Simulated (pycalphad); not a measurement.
## Effect of Sn content in Al-Sn

Source of the numbers: pycalphad with the COST 507 light-alloy database (1999); pressure 1 atm. The data set is of 1999 and partly superseded. Phase fractions are per mole of atoms.

```csv
alloy,liquidus (°C),first solid,solidus (°C),phases at 177 °C
Al-0.9607Sn (wt.%),659,fcc,229,"fcc 1.00, bct (Sn) under 0.01"
Al-3.842Sn (wt.%),655,fcc,229,"fcc 0.99, bct (Sn) 0.01"
Al-7.463Sn (wt.%),649,fcc,229,"fcc 0.98, bct (Sn) 0.02"
Al-14.11Sn (wt.%),640,fcc,229,"fcc 0.96, bct (Sn) 0.04"
```
